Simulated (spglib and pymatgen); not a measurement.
This cell was written in a non-standard basis with a shifted origin.

```yaml
crystal:
  lattice:
    - [-0.52872, -12.54722, 8.12022]
    - [-2.59386, -17.31085, 0.62508]
    - [3.51187, -1.34841, -0.11063]
  atoms:
    - { symbol: S, position: [0.65618, 0.98136, 0.32201] }
    - { symbol: S, position: [0.19684, 0.33497, 0.42774] }
    - { symbol: S, position: [0.40480, 0.83497, 0.71978] }
    - { symbol: S, position: [0.39441, 0.03386, 0.03128] }
    - { symbol: S, position: [0.23846, 0.79335, 0.42774] }
    - { symbol: S, position: [0.44642, 0.29335, 0.71978] }
    - { symbol: S, position: [0.98708, 0.64696, 0.82551] }
    - { symbol: S, position: [0.83381, 0.09446, 0.03128] }
    - { symbol: S, position: [0.99058, 0.14696, 0.32201] }
    - { symbol: S, position: [0.80945, 0.53386, 0.11624] }
    - { symbol: S, position: [0.24885, 0.59446, 0.11624] }
    - { symbol: S, position: [0.65268, 0.48136, 0.82551] }
    - { symbol: Sn, position: [0.95605, 0.34420, 0.65930] }
    - { symbol: Sn, position: [0.53178, 0.65499, 0.27278] }
    - { symbol: Sn, position: [0.42982, 0.15499, 0.87474] }
    - { symbol: Sn, position: [0.21344, 0.47333, 0.27278] }
    - { symbol: Sn, position: [0.01613, 0.78412, 0.65930] }
    - { symbol: Sn, position: [0.68721, 0.28412, 0.48822] }
    - { symbol: Sn, position: [0.62713, 0.84420, 0.48822] }
    - { symbol: Sn, position: [0.11148, 0.97333, 0.87474] }
```

Question: Determine the space group and list the independent atoms.

Answer: Orthorhombic, point group mmm, Pearson symbol oP20; the primitive cell holds 20 atoms. Sites, in one of the equivalent choices of origin:

Space group Pnma (No. 62); a = 9.1178 Å, b = 3.7635 Å, c = 14.4736 Å, α = 90.00°, β = 90.00°, γ = 90.00°

```tsv
atom	site	symmetry	x	y	z
Sn	4c	.m.	0.1592	0.2500	0.0510
Sn	4c	.m.	0.0300	0.2500	0.6645
S	4c	.m.	0.0208	0.2500	0.8960
S	4c	.m.	0.1672	0.2500	0.4982
S	4c	.m.	0.2803	0.2500	0.2075
```

Structure: Materials Project mp-1509, relaxed with DFT. (spglib and pymatgen; tolerance 0.01 Å.)
